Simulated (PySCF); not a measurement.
All values below come from PySCF 2.14.0 with PBE-D3(BJ)/def2-TZVP // PBE0-D3(BJ)/def2-TZVP. Isolated molecules, 0 K electronic values unless said otherwise. One relaxed conformer stands for a flexible species; it need not be the lowest. 

Reference species (SMILES): `COCC` (C–C–O–C torsion 72°) (neutral, multiplicity 1).

The HOMO–LUMO gap is 6.30 eV and the HOMO comes out as -5.75 eV.

Changed species: `CC(C)O` (C–C–O–H torsion 53°).

Task: What does the change do to the HOMO–LUMO gap and HOMO?

Result: the HOMO–LUMO gap falls by 0.06 eV, to 6.24 eV; the HOMO decreases by 0.35 eV, to -6.10 eV.
